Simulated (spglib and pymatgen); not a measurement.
A powder of Ca$_{2}$Pb is cubic.

Simulated powder pattern, Cu Kα, λ = 1.54184 Å (kinematic, ideal powder, no thermal factors, no anomalous dispersion; the 18 strongest lines at most, above 1 %, up to 2θ = 90°):

```csv
2θ (°),I/Imax (%)
20.23,100
23.40,17
33.33,89
39.30,57
41.13,6.0
47.85,16
52.46,25
53.93,9.0
59.57,33
63.59,19
70.00,10
73.72,19
74.94,4.8
79.77,14
83.35,7.1
84.53,2.9
89.25,3.7
```

Question: Assign Miller indices and find the cell.

Answer: With 1/d² = (h² + k² + l²)/a², the values of sin²θ stand in the ratios 3 : 4 : 8 : 11 : 12 : 16 : 19 : 20 : 24 : 27 : 32 : 35 : 36 : 40 : 43 : 44 : 48. Centring F, a = b = c = 7.6032 Å, α = β = γ = 90.00°. Lines: 20.23° (111), 23.40° (200), 33.33° (220), 39.30° (311), 41.13° (222), 47.85° (400), 52.46° (331), 53.93° (420), 59.57° (422), 63.59° (511)+(333), 70.00° (440), 73.72° (531), 74.94° (442)+(600), 79.77° (620), 83.35° (533), 84.53° (622), 89.25° (444). The structure behind the pattern has space group Fm-3m (No. 225); the lines alone need not fix it.

Structure: Materials Project mp-1009756, relaxed with DFT. By spglib and pymatgen, symprec 0.01 Å.
